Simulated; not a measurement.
Habitual settings against a tight run: Te₃Pt₂ (P1, 10 atoms in the cell)

Self-consistent single point.

```
CELL_PARAMETERS angstrom
      3.51613    -2.02886     0.00000
      3.51613     2.02886     0.00000
     -2.26457     0.00000    17.58467
ATOMIC_POSITIONS crystal
  Te 0.22393 0.22838 0.72923
  Te 0.77034 0.77030 0.27053
  Te 0.96140 0.96307 0.88875
  Te 0.03828 0.04266 0.11021
  Te 0.85846 0.84264 0.57122
  Te 0.15086 0.15161 0.42808
  Pt 0.53408 0.54103 0.64931
  Pt 0.45422 0.46077 0.35032
  Pt 0.35128 0.35150 0.04316
  Pt 0.65716 0.64805 0.95920
```

Computed with PBEsol, default PAW files made with PBE (plane waves).

Base settings: basis.ecutwfc = 30.9 Ry; kpoints.mp_grid.grid = 5 5 1; hamiltonian.xc = pbesol; hamiltonian.pseudopotentials = {kind: paw} (the program's default PAW files); scf.occupations.method = gaussian; scf.occupations.width = 0.0073 Ry.

Tight run (finer mesh or higher cutoff; not a proven limit): basis.ecutwfc: 30.9 Ry → 43.4 Ry; kpoints.mp_grid.grid: 5 5 1 → 7 7 2; scf.convergence.dr2_threshold: default (1e-07 eV) → 1e-09 eV. It gave Fermi level (on the code's own zero) 12.80 eV; pressure -4.64 GPa; largest force (vector length) 0.515 eV/Å.

Quick runs, as changes from the base:
- A: the base itself
- B: basis.ecutwfc: 30.9 Ry → 18.4 Ry; kpoints.mp_grid.grid: 5 5 1 → 1 1 1; hamiltonian.xc: pbesol → lda; scf.convergence.dr2_threshold: default (1e-07 eV) → 0.0001 eV [LDA (PW92)]
- C: kpoints.mp_grid.grid: 5 5 1 → 4 4 4; hamiltonian.xc: pbesol → lda; scf.occupations.width: 0.0073 Ry → 0.0147 Ry; kpoints.mp_grid.shift: default → 0.5 0.5 0.5 [LDA (PW92)]
- D: basis.ecutwfc: 30.9 Ry → 18.4 Ry; kpoints.mp_grid.grid: 5 5 1 → 3 3 3; scf.occupations.method: gaussian → methfessel_paxton; scf.occupations.width: 0.0073 Ry → 0.01 Ry
- E: basis.ecutwfc: 30.9 Ry → 15.4 Ry; kpoints.mp_grid.grid: 5 5 1 → 2 2 2; scf.occupations.method: gaussian → methfessel_paxton; scf.occupations.width: 0.0073 Ry → 0.01 Ry; kpoints.mp_grid.shift: default → 0.5 0.5 0.5

Energies are extrapolated to zero smearing width, which holds to low order in the width alone.

Dashes: energy of B, C, another energy zero.

† marks runs with another functional, U, potentials or spin treatment: their distance from the tight run is not a convergence error alone.

The count of work is k-points × plane waves × bands × iterations; it is no time. 

Pressures in the table are the program's without its Pulay estimate, at a fixed set of plane waves; the tight run's value above holds the estimate.

The starting cell comes from a database of computed structures (which also holds hypothetical and non-ambient phases and stackings), without a prior relaxation at this level. Its atoms were displaced at random from the sites of space group no. 12. Spin polarisation is off. In the base run, with a pressure of about -5 GPa the cell is away from its equilibrium volume at this level. Without a gap this mesh is coarse (it stands for a supercell whose shortest vector is 18 Å).

```csv
run,energy less tight (meV/atom),pressure less tight (GPa),largest miss in a force vector (eV/Å),count of work / tight
A,1.3,0.03,0.130,0.16
B†,–,-31.87,3.089,0.0080
C†,–,-2.08,0.172,0.30
D,1096.1,-51.24,0.392,0.069
E,6145.0,-213.37,1.031,0.025
```

Among the runs at the tight run's level, the energy misses run from 1.3 to 6145.0 meV/atom.

Left out of this page: 1 run of the series outside the window shown, repeating another row's setting, or not comparable.

Keys are those of the program.
